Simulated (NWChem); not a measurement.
|  | SMILES | formula | geometry optimised at |
|---|---|---|---|
| A | N[SiH2]O[SiH3] | Si2NH7O | B3LYP/6-31G* (spherical d) |
| B | N[Si@H](O)[SiH3] | Si2NH7O | B3LYP/6-31G* (spherical d) |
| C | C[Si@@](F)(Cl)C#C | C3H4ClFSi | B3LYP/6-31G* (spherical d) |
| D | C#CCCS | C4H6S | B3LYP/6-31G* (spherical d) |

### Question
Rank by dipole moment, lowest first, as NWChem gives it at PBE0/def2-TZVP. Flexible species stand in one conformer each, which need not be the lowest.

### Answer
B (0.52 D), A (1.43 D), D (1.79 D), C (2.50 D)
